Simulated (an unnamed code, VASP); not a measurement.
# Ta2WCS2Cl2 (2H-WS2 under Ta2CCl2 MXene, AA) in two plane-wave programs

Wanted: the spread between two codes on one cell, functional and k mesh. The structure shown is the start of the unnamed-code relaxation below; VASP solves that cell, so the two are compared at the walk's first step.

Program: the unnamed code. Level of theory: plane waves, with VASP 6.6.1 beside it; PBE with D3(BJ). Results are calculated unless marked as measured.

**1. The starting structure**

The cell holds 8 atoms: 2 S, 1 W, 2 Cl, 2 Ta and 1 C. Cell: a = 3.203 Å, b = 3.203 Å, c = 56.155 Å, α = 90.0°, β = 90.0°, γ = 120.0°. Vacuum lies along c.

**2. The unnamed code: relaxation, PBE with D3(BJ)**

The unnamed code runs on its default PAW (the set named soft_2) files.

The two programs are compared at the cell with which this relaxation starts, whose forces are those of its first step.

Input file input.yaml:

```yaml
crystal:
  lattice:
    - [3.20304, 0.0, 0.0]
    - [-1.60152, 2.7739140093, 0.0]
    - [0.0, 0.0, 56.1547464885]
  atoms:
    - { symbol: S, position: [0.3333333333, 0.6666666667, 0.3882129537] }
    - { symbol: W, position: [0.0, 0.0, 0.419159761] }
    - { symbol: S, position: [0.3333333333, 0.6666666667, 0.4501065682] }
    - { symbol: Cl, position: [0.3333333333, 0.6666666667, 0.5044207659] }
    - { symbol: Ta, position: [0.6666666667, 0.3333333333, 0.5354357383] }
    - { symbol: C, position: [0.0, 0.0, 0.5581039061] }
    - { symbol: Ta, position: [0.3333333333, 0.6666666667, 0.5807720739] }
    - { symbol: Cl, position: [0.6666666667, 0.3333333333, 0.6117870463] }
  periodic: [true, true, false]
kpoints:
  mp_grid: { grid: [12, 12, 1] }
hamiltonian:
  xc: pbe
  dispersion: d3bj
scf:
  occupations: { method: fermi_dirac, width: 0.05 }
  convergence: { dr2_threshold: 1.0e-09 }
relax:
  f_tol: 0.004
  max_steps: 90
  cell: {}
output:
  write_potential: true
  write_density: true
  volumetric_format: npy
```

Started as:

```sh
$ dft run input.yaml --threads 4 --pin off --max-ram 6144MiB --backend cpu --events-out ev --progress --plain --runs-dir out
```

Numbers of over 12 decimals in the logs are rounded to 6 here.

Log:

```text
Warning: relax.cell: scf.convergence.dr2_threshold = 1e-9 eV is looser than the 1.57258484753e-10 eV advised for a relaxation that steers and ends on the stress (1e-10 eV for each atom of the cell: 8, times the square of relax.cell.stress_2d_tol = 0.05 N/m over 22.6 Å (the atoms' height at the walk's start and 5 Å past either face), 2.217e-2 GPa, over a crystal's default 0.05). What an SCF threshold leaves in a stress goes as its square root, and in the free energy as the threshold itself, and one threshold admits the most on a small cell: [figures from the program's tests cut] Set scf.convergence.dr2_threshold to 1.57258484753e-10 eV or tighter. [rest of the remark cut]
Engine: dft, aarch64-unknown-linux-gnu
Pseudopotentials: kind: paw
Pseudopotential: S, paw, valence charge 6, recommended cutoff 420 eV (normal), S.paw
Pseudopotential: W, paw, valence charge 14, recommended cutoff 420 eV (normal), W.paw
Pseudopotential: Cl, paw, valence charge 7, recommended cutoff 420 eV (normal), Cl.paw
Pseudopotential: Ta, paw, valence charge 13, recommended cutoff 420 eV (normal), Ta.paw
Pseudopotential: C, paw, valence charge 4, recommended cutoff 420 eV (normal), C.paw
Functional definition: PBE
  parameter kappa = 0.804
  parameter beta = 0.066725
  exchange = pbe_x(kappa = kappa, mu = beta*pi^2/3)
  correlation = pbe_c(beta = beta)
Crystal: 8 atoms, lattice volume = 498.933 Å³
Basis set: ecut = 420 eV, 9895 PW (Γ), exchange–correlation on 48×48×768 points (8 copies of the dense FFT grid, shifted against one another)
Bands: 43, of which v1, the nominal top of the filled ones, is band 35 counted from 1 (34 counted from 0)
Symmetry: 6 space group operations
Space group: P3m1 (ITA 156), of the structure as read, at distance tolerance 7.9e-5 Å
k-points: 19 of 144 (time reversal used)
Non-local potential: S, projectors of the file, l = 0: 2, l = 1: 2, l = 2: 2
Non-local potential: W, projectors of the file, l = 0: 3, l = 1: 2, l = 2: 2, l = 3: 1
Non-local potential: Cl, projectors of the file, l = 0: 2, l = 1: 2, l = 2: 2
Non-local potential: Ta, projectors of the file, l = 0: 3, l = 1: 2, l = 2: 2, l = 3: 1
Non-local potential: C, projectors of the file, l = 0: 2, l = 1: 2, l = 2: 1
PAW form: soft (Blöchl's): semilocal exchange-correlation on the pseudo side does not see the compensation charge
PAW one-centre angular grid: S, 110 points (default); XC on 64 Gauss nodes
PAW one-centre angular grid: W, 590 points (default); XC on 64 Gauss nodes
PAW one-centre angular grid: Cl, 110 points (default); XC on 64 Gauss nodes
PAW one-centre angular grid: Ta, 590 points (default); XC on 64 Gauss nodes
PAW one-centre angular grid: C, 110 points (default); XC on 64 Gauss nodes
Initial density: superposition of atomic densities (neutral atoms: chi_scale 0, normalization atom), corrected by the library's trained network
Initial wavefunctions: pseudopotential atomic-orbital guess
Functional: x = pbe(κ = 0.804, μ = 0.219515), c = pbe(β = 0.066725)
SCF iter   1: F=—  HF=-34471.758872 eV  |F-HF|=—  |Δ(HF+E_count)|=         —  Δρ=4.31e-3  dr2=9.94e-1  ethr=1.77e-3  ⟨swp⟩=14.2  Hψ=5910  notcnv=0  defer=1
preconditioner: auto → LDOS  [metal: Δε(μ)=0.020 eV  Ē_g=8.517 eV  σ=0.050 eV  W_gap=0.10  n_scr=34 (ndim 8)  ℏωp=11.3 eV  f_vac=0.713  D(μ)=3.34/eV (n_scr^D=18)  β→1.0]
SCF iter   2: F=—  HF=-34471.875239 eV  |F-HF|=—  |Δ(HF+E_count)|=   1.16e-1  Δρ=7.21e-3  dr2=2.13e1  ethr=1.42e-3  ⟨swp⟩=4.2  Hψ=1484  notcnv=0  defer=12  recentre
SCF iter   3: F=—  HF=-34471.714613 eV  |F-HF|=—  |Δ(HF+E_count)|=   1.61e-1  Δρ=3.03e-3  dr2=5.20e-1  ethr=1.42e-3  ⟨swp⟩=3.9  Hψ=1348  notcnv=0  defer=3
SCF iter   4: F=—  HF=-34471.702308 eV  |F-HF|=—  |Δ(HF+E_count)|=   1.23e-2  Δρ=2.48e-3  dr2=6.29e-1  ethr=7.42e-4  ⟨swp⟩=3.1  Hψ=1222  notcnv=0  defer=12
SCF iter   5: F=—  HF=-34471.668462 eV  |F-HF|=—  |Δ(HF+E_count)|=   3.38e-2  Δρ=1.23e-3  dr2=2.27e-1  ethr=7.42e-4  ⟨swp⟩=3.3  Hψ=1178  notcnv=0  defer=12
SCF iter   6: F=—  HF=-34471.661718 eV  |F-HF|=—  |Δ(HF+E_count)|=   6.74e-3  Δρ=8.30e-4  dr2=1.57e-1  ethr=3.24e-4  ⟨swp⟩=2.1  Hψ=1048  notcnv=0  defer=13
SCF iter   7: F=—  HF=-34471.655973 eV  |F-HF|=—  |Δ(HF+E_count)|=   5.75e-3  Δρ=5.97e-4  dr2=7.52e-2  ethr=2.24e-4  ⟨swp⟩=1.7  Hψ=877  notcnv=0  defer=14
[...]
preconditioner: auto → LDOS  [metal: Δε(μ)=0.201 eV  Ē_g=8.955 eV  σ=0.050 eV  W_gap=0.50  n_scr=34 (ndim 8)  ℏωp=11.2 eV  f_vac=0.717  D(μ)=1.18/eV (n_scr^D=10)  β→1.0]
SCF iter   2: F=—  HF=-34472.999174 eV  |F-HF|=—  |Δ(HF+E_count)|=   3.48e-3  Δρ=1.09e-3  dr2=6.96e-2  ethr=3.51e-5  ⟨swp⟩=3.4  Hψ=1621  notcnv=0  recentre
SCF iter   3: F=—  HF=-34472.996381 eV  |F-HF|=—  |Δ(HF+E_count)|=   2.79e-3  Δρ=9.64e-4  dr2=2.68e-2  ethr=3.51e-5  ⟨swp⟩=3.9  Hψ=1638  notcnv=0
SCF iter   4: F=—  HF=-34472.993857 eV  |F-HF|=—  |Δ(HF+E_count)|=   2.52e-3  Δρ=2.30e-4  dr2=2.17e-4  ethr=3.51e-5  ⟨swp⟩=2.5  Hψ=1189  notcnv=0
[...]
SCF iter  10: F=—  HF=-34472.994005 eV  |F-HF|=—  |Δ(HF+E_count)|=   2.60e-8  Δρ=5.16e-7  dr2=1.91e-9  ethr=1.49e-11  ⟨swp⟩=3.6  Hψ=1973  notcnv=0
SCF iter  11: F=-34472.994005 eV  HF=-34472.994005 eV  |F-HF|=1.33e-9  |Δ(HF+E_count)|=   4.03e-9  Δρ=2.09e-7  dr2=7.48e-10  ethr=1.43e-12  ⟨swp⟩=13.6  Hψ=7429  notcnv=0
SCF 7 converged in 11 iterations: F = -34472.994005 eV  dr2 = 7.48e-10
relax step   7: F+E_penalty+E_count = -34472.99400506 eV  Δ(F+E_penalty+E_count) = -5.674e-4 eV  max|allowed force component| = 3.637e-3 eV/Å  Δτ_max = 0.0281 Å  P = -0.011 N/m  Ω = 508.533 Å³  energy of the carried Pulay correction = -1.082e-3 eV  fix = [c, alpha, beta]  reactions: c -0.000 N/m  (11 SCF iters, accepted)
Initial wavefunctions: pseudopotential atomic-orbital guess (no wavefunctions were taken with the density)
iter 1 solved again at ethr=2.15e-7 eV; its pass at ethr=3.10e-3 eV (dr2=1.50e-4 eV) is discarded
SCF iter   1: F=—  HF=-34472.993669 eV  |F-HF|=—  |Δ(HF+E_count)|=         —  Δρ=6.60e-5  dr2=8.93e-7  ethr=2.15e-7  ⟨swp⟩=6.8  Hψ=10079  notcnv=0
preconditioner: auto → LDOS  [metal: Δε(μ)=0.200 eV  Ē_g=8.955 eV  σ=0.050 eV  W_gap=0.49  n_scr=34 (ndim 8)  ℏωp=11.2 eV  f_vac=0.717  D(μ)=1.18/eV (n_scr^D=10)  β→1.0]
SCF iter   2: F=—  HF=-34472.995274 eV  |F-HF|=—  |Δ(HF+E_count)|=   1.60e-3  Δρ=7.29e-6  dr2=3.99e-7  ethr=1.28e-9  ⟨swp⟩=4.5  Hψ=2470  notcnv=0
SCF iter   3: F=—  HF=-34472.995267 eV  |F-HF|=—  |Δ(HF+E_count)|=   6.88e-6  Δρ=5.63e-6  dr2=5.30e-7  ethr=5.71e-10  ⟨swp⟩=3.6  Hψ=1782  notcnv=0
SCF iter   4: F=—  HF=-34472.995273 eV  |F-HF|=—  |Δ(HF+E_count)|=   6.27e-6  Δρ=3.79e-6  dr2=3.38e-7  ethr=5.71e-10  ⟨swp⟩=2.6  Hψ=1150  notcnv=0
SCF iter   5: F=—  HF=-34472.995273 eV  |F-HF|=—  |Δ(HF+E_count)|=   1.85e-7  Δρ=1.80e-6  dr2=8.14e-8  ethr=4.83e-10  ⟨swp⟩=2.1  Hψ=1142  notcnv=0
SCF iter   6: F=—  HF=-34472.995274 eV  |F-HF|=—  |Δ(HF+E_count)|=   3.02e-7  Δρ=4.18e-7  dr2=3.31e-9  ethr=1.16e-10  ⟨swp⟩=2.7  Hψ=1291  notcnv=0
SCF iter   7: F=-34472.995274 eV  HF=-34472.995274 eV  |F-HF|=1.82e-10  |Δ(HF+E_count)|=   6.75e-8  Δρ=1.27e-7  dr2=2.50e-10  ethr=1.43e-12  ⟨swp⟩=15.7  Hψ=8805  notcnv=0
SCF 8 converged in 7 iterations: F = -34472.995274 eV  dr2 = 2.50e-10
relax step   8: F+E_penalty+E_count = -34472.99527367 eV  Δ(F+E_penalty+E_count) = -1.269e-3 eV  max|allowed force component| = 3.764e-3 eV/Å  Δτ_max = 0.0000 Å  P = +0.015 N/m  Ω = 508.533 Å³  fix = [c, alpha, beta]  reactions: c +0.000 N/m  stress off target by 1.46e-2 N/m on what of the cell is left free  SCF on the basis re-selected at this cell (its energy is not comparable with the rows above)  (7 SCF iters)
basis re-selected at this cell: Δ(F+E_penalty+E_count) = -1.269e-3 eV, ΔP = +0.026 N/m vs the last step (what re-selecting the basis moved, of the pressure what is left beyond the Pulay correction that the steps carried, after the strain that the cell walked since its last selection, with what the two solves' SCF thresholds leave and, on support functions, any second-order correction that the steps lacked; it is no m [...]
SCF converged after 7 iterations
Free energy (F): -34472.995274 eV
Harris-Foulkes:  -34472.995274 eV  (|F-HF|=1.82e-10)
Internal energy: -34472.986133 eV  (E = F + TS)
E sigma→0 (E₀):  -34472.990703 eV
Entropy (-TS):   -0.009141 eV (-1.143 meV/atom)
Fermi energy:    -3.913447 eV
--- Per-component energies (eV) ---
  E_band       = -1704.162358
  E_kinetic    = 1816.490058
  E_local      = -457603.116133  (includes V_loc(G=0)·N_el)
  E_nonlocal   = 171.417722
  E_hartree    = 227702.127559
  E_xc         = -1164.028602
  E_vxc        = -1130.400412  (∫ρ·V_xc dr)
  E_paw        = -27975.016725  (= ΣΔE_a)
  E_vpaw       = -362.813586  (= ΣTr[D̂ρ^β])
  E_aug_tail   = 0.000376  (compensation charges beyond the density's cutoff)
  E_ewald      = 222581.851482
  E_disp       = -2.711870  (pairwise vdW)
  E_smearing   = -0.009141  (= −TS)
  E_closure    = -0.000000  (closes the sum)
  Σ components = -34472.995274   (vs F -34472.995274, Δ=0.00e0)
--- Forces (eV/Å), atoms counted from 1 ---
  atom   1  S     -0.00000000    -0.00000000     0.00182196
  atom   2  W      0.00000000     0.00000000     0.00128617
  atom   3  S      0.00000000    -0.00000000    -0.00153362
  atom   4  Cl     0.00000000     0.00000000     0.00103785
  atom   5  Ta     0.00000000     0.00000000     0.00008423
  atom   6  C      0.00000000     0.00000000     0.00110702
  atom   7  Ta     0.00000000     0.00000000    -0.00376383
  atom   8  Cl     0.00000000     0.00000000    -0.00003807
  max |Σ_I F_I| component: 1.72e-6 eV/Å
--- 2D stress c σ (N/m, compression-positive) ---
        0.014560      -0.000000      -0.000000
        0.000000       0.014560       0.000000
       -0.000000       0.000000       0.000000
  P = ½ c Tr σ = 0.0146 N/m
--- Band table (eV; the first three rows and the last of 19) ---
  k-point 0: bands = [... 31 lower, -7.2580, -5.6055, -5.6055, -5.3293, -4.6234, -2.8030, -2.8030, -2.7315, ... 4 higher]
  k-point 1: bands = [... 31 lower, -6.8953, -5.7764, -5.4128, -5.4124, -4.5710, -3.0934, -2.8212, -2.7842, ... 4 higher]
  k-point 2: bands = [... 31 lower, -6.8244, -6.3154, -5.7317, -4.9306, -4.4351, -3.3645, -3.0171, -2.8387, ... 4 higher]
  k-point 18: bands = [... 31 lower, -7.7283, -5.5279, -4.9472, -4.4981, -4.4785, -3.9110, -2.3555, -2.0680, ... 4 higher]
  the weakly bound empty levels are not read free of the cell's end (no_gap_told)
--- Relaxed structure (7 steps of the walk, 7 accepted, 1 SCFs on fresh bases) ---
  F+E_penalty+E_count = -34472.99527367 eV   max|allowed force component| = 3.764e-3 eV/Å   (the final SCF, on the basis selected at the relaxed cell)
  cell:  # Å, volume = 508.5328 Å³
    - [3.233709, 0, 0]
    - [-1.616854, 2.800474, 0]
    - [0, 0, 56.1547464885]
  atoms:
    - { symbol: S, position: [0.333333, 0.666667, 0.390362] }
    - { symbol: W, position: [-2.1644101823799168e-17, -2.312964634743451e-17, 0.417950] }
    - { symbol: S, position: [0.333333, 0.666667, 0.445492] }
    - { symbol: Cl, position: [0.333333, 0.666667, 0.506902] }
    - { symbol: Ta, position: [0.666667, 0.333333, 0.539321] }
    - { symbol: C, position: [-1.6636544032544367e-17, -2.3129646347434458e-17, 0.558823] }
    - { symbol: Ta, position: [0.333333, 0.666667, 0.578254] }
    - { symbol: Cl, position: [0.666667, 0.333333, 0.610895] }
```

It took 2.1 min on 4 threads of Arm Neoverse V1, shared host; peak memory 1.1 GiB.

In the SCF lines HF is the Harris–Foulkes energy and dr2 the Hartree energy of the density residual, in eV; the loop may stop once dr2 is under the threshold and the program's other checks hold. Hψ counts applications of the Hamiltonian.

[end of part 1 of 2]

[Lines on the potential files, build, host, timing and source positions are cut from VASP's logs without a mark.]

[Logs are printed without paths, hosts, clocks, repeated set-up lines and the standing remarks that a program may print on its own settings, such as how far it seeks lower states.]

[Hosts, paths, dates, database ids (printed as entryN), source tags and the programs' standing remarks are cut or masked in the printed files.]

[VASP runs that did not converge can be left out without a line of their own.]
